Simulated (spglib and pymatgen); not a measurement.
An unreduced description of a crystal follows.

```cif
data_Eu6Ga10
_chemical_formula_sum 'Eu6 Ga10'
_space_group_name_H-M_alt 'P 1'
_space_group_IT_number 1
_cell_length_a 4.54306
_cell_length_b 5.89414
_cell_length_c 15.82738
_cell_angle_alpha 83.649
_cell_angle_beta 73.319
_cell_angle_gamma 67.332
loop_
_space_group_symop_operation_xyz
  'x, y, z'
loop_
_atom_site_label
_atom_site_type_symbol
_atom_site_fract_x
_atom_site_fract_y
_atom_site_fract_z
_atom_site_occupancy
Eu1 Eu 0.80524 0.65711 0.97385 1
Eu2 Eu 0.97988 0.59033 0.33260 1
Eu3 Eu 0.66238 0.22533 0.83260 1
Eu4 Eu 0.55452 0.15855 0.47385 1
Eu5 Eu 0.69738 0.59033 0.61510 1
Eu6 Eu 0.37988 0.22533 0.11510 1
Ga1 Ga 0.37592 0.81991 0.82177 1
Ga2 Ga 0.28800 0.99575 0.32177 1
Ga3 Ga 0.76403 0.17385 0.25669 1
Ga4 Ga 0.32971 0.17385 0.69101 1
Ga5 Ga 0.25927 0.74905 0.47385 1
Ga6 Ga 0.07176 0.81991 0.12593 1
Ga7 Ga 0.03005 0.64181 0.75669 1
Ga8 Ga 0.10049 0.06661 0.97385 1
Ga9 Ga 0.98384 0.99575 0.62593 1
Ga10 Ga 0.59573 0.64181 0.19101 1
```

Problem. Determine the space group and list the independent atoms.

Solution. Orthorhombic, point group mmm, Pearson symbol oS32; the primitive cell holds 16 atoms. Sites, in one of the equivalent choices of origin:

Space group Cmcm (No. 63); a = 4.5431 Å, b = 10.8777 Å, c = 15.1614 Å, α = 90.00°, β = 90.00°, γ = 90.00°

| atom | site | symmetry | x | y | z |
|---|---|---|---|---|---|
| Eu | 4c | m2m | 0.0000 | 0.3754 | 0.2500 |
| Eu | 8f | m.. | 0.0000 | 0.0913 | 0.1088 |
| Ga | 4c | m2m | 0.0000 | 0.6706 | 0.2500 |
| Ga | 8f | m.. | 0.0000 | 0.3830 | 0.0328 |
| Ga | 8f | m.. | 0.0000 | 0.2060 | 0.5979 |

Coordinates from mp-1184542 of the Materials Project (computed, not measured). Worked out with spglib and pymatgen to 0.01 Å.
